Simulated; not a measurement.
Some atoms of an NVE trajectory of Be (hcp), cell Be180, started from the crystal [in the run: it stayed crystalline; mean temperature 296 K (target 300 K); density 1.86 g/cm³]; time step 1.5 fs, velocity Verlet. Level of theory: PBE (plane waves, PAW). On the run's last frame a denser k-mesh moved the forces by 0.016 eV/Å rms, the static pressure by -0.01 GPa and the free energy by 3 meV/atom, which is about how far such values are converged.

```json
[
 {"atom": "Be30", "mass (u)": "9.012", "x y z (Å)": "-0.02051 9.20131 4.50209", "v (Å/fs)": "-0.007424 0.005534 0.001167", "F (eV/Å)": "0.4555 -0.2926 0.1030"},
 {"atom": "Be65", "mass (u)": "9.012", "x y z (Å)": "3.44402 8.67592 6.32192", "v (Å/fs)": "-0.004915 -0.009707 -0.005109", "F (eV/Å)": "0.4016 -0.6403 -0.1792"},
 {"atom": "Be97", "mass (u)": "9.012", "x y z (Å)": "5.66451 8.62824 2.63065", "v (Å/fs)": "0.003297 -0.008174 -0.003661", "F (eV/Å)": "0.4016 -0.7132 0.4696"},
 {"atom": "Be133", "mass (u)": "9.012", "x y z (Å)": "8.02287 8.62987 2.76189", "v (Å/fs)": "-0.000491 -0.005259 0.007625", "F (eV/Å)": "-0.3051 -0.2594 -0.7263"},
 {"atom": "Be135", "mass (u)": "9.012", "x y z (Å)": "6.69142 10.48968 2.70317", "v (Å/fs)": "-0.004352 0.006188 -0.000604", "F (eV/Å)": "0.9262 0.7899 -0.4363"},
 {"atom": "Be142", "mass (u)": "9.012", "x y z (Å)": "6.78762 9.20181 8.10259", "v (Å/fs)": "-0.005128 0.003454 0.002965", "F (eV/Å)": "0.4763 -0.0510 -0.0386"}
]
```

**Question.** Give their positions one step later.

**Answer.** x' = x + vΔt + FΔt²/(2m), with 1 eV/(Å·u) = 0.0096485 Å/fs².
```json
[
 {"atom": "Be30", "x' y' z' (Å)": "-0.03109 9.20926 4.50397"},
 {"atom": "Be65", "x' y' z' (Å)": "3.43714 8.66059 6.31404"},
 {"atom": "Be97", "x' y' z' (Å)": "5.66994 8.61512 2.62572"},
 {"atom": "Be133", "x' y' z' (Å)": "8.02177 8.62167 2.77245"},
 {"atom": "Be135", "x' y' z' (Å)": "6.68601 10.49991 2.70174"},
 {"atom": "Be142", "x' y' z' (Å)": "6.78050 9.20693 8.10699"}
]
```
